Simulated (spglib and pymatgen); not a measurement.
Nb3NiSe6: hexagonal, a = 6.0648 Å, b = 6.0648 Å, c = 12.5940 Å, α = 90.00°, β = 90.00°, γ = 120.00°.

Question: Compute d for (-1 1 3) and (2 -1 2) and their interplanar angle.

Answer: d(-1 1 3) = 3.279 Å, d(2 -1 2) = 2.732 Å, angle between normals 98.5°; both lie in the zone [5 8 -1].

Question: Compute d for (0 3 -2) and (010) and their interplanar angle.

Answer: d(0 3 -2) = 1.687 Å, d(010) = 5.252 Å, angle between normals 15.5°; both lie in the zone [100].

Question: Give the spacings of the planes (103) and (2 1 -1) and the angle between them.

Answer: d(103) = 3.279 Å, d(2 1 -1) = 1.961 Å, angle between normals 62.5°; both lie in the zone [-3 7 1].

Structure: Materials Project mp-1188620, relaxed with DFT. By spglib and pymatgen, symprec 0.01 Å.
